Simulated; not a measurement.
Related cells compared by their volume per atom.

Cell A: TiNi (CsCl type, Pm-3m), 2 atoms in the cell; spin state with PBE: no moments, k-point mesh 16×16×16 on the run's own vectors.
```xyz
2
Lattice="3.0123 0.0000 0.0000 0.0000 3.0123 0.0000 0.0000 0.0000 3.0123" Properties=species:S:1:pos:R:3 pbc="T T T"
Ti     1.5061     1.5061     1.5061
Ni     0.0000     0.0000     0.0000
```

Cell B: TiNi (P2₁/m), 4 atoms in the cell; this is a cell whose start was taken from, or built on, an entry of a structure database, and that this text hasn't matched to a measured one; spin state with PBE: no moments, k-point mesh 18×12×10 on the run's own vectors.
```yaml
crystal:
  lattice:
    - [2.93678, 0.00000, 0.00139]
    - [0.00000, 4.02208, 0.00000]
    - [-1.28517, 0.00000, 4.69123]
  atoms:
    - { symbol: Ti, position: [0.63220, 0.75000, 0.78632] }
    - { symbol: Ti, position: [0.36780, 0.25000, 0.21368] }
    - { symbol: Ni, position: [0.92381, 0.75000, 0.33037] }
    - { symbol: Ni, position: [0.07619, 0.25000, 0.66963] }
```

Plane-wave PAW calculations with the program, its PAW set soft_1. Each column's cells are at rest at that level. No structure search was made; lower ones may exist. The meshes named are those of the closing points.

Values (Å³):

```csv
system,PBE,r2SCAN (own geometry)
A,13.67,13.36
B,13.85,13.52
```

With PBE the value of B exceeds that of A by 0.18 Å³. With r2SCAN (own geometry) the value of B exceeds that of A by 0.16 Å³.
